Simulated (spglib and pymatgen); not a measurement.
## CeSb in Fm-3m

Space group Fm-3m (No. 225); a = b = c = 6.4863 Å, α = β = γ = 90.00°

| atom | site | symmetry | x | y | z |
|---|---|---|---|---|---|
| Ce | 4a | m-3m | 0.0000 | 0.0000 | 0.0000 |
| Sb | 4b | m-3m | 0.5000 | 0.5000 | 0.5000 |

Task: How many optical modes are there at Γ, of which symmetry, and which show in IR and Raman spectra?

Result: Point group m-3m, 2 atoms in the primitive cell, 6 modes. Γ = 2T1u. Acoustic: T1u. IR active: T1u. Raman active: none. Silent: none. (Labels as in phonopy's character tables, standard setting.)

The structure is the DFT-relaxed one (GGA, GGA+U or r2SCAN) of Materials Project entry mp-387. (spglib and pymatgen; tolerance 0.01 Å.)
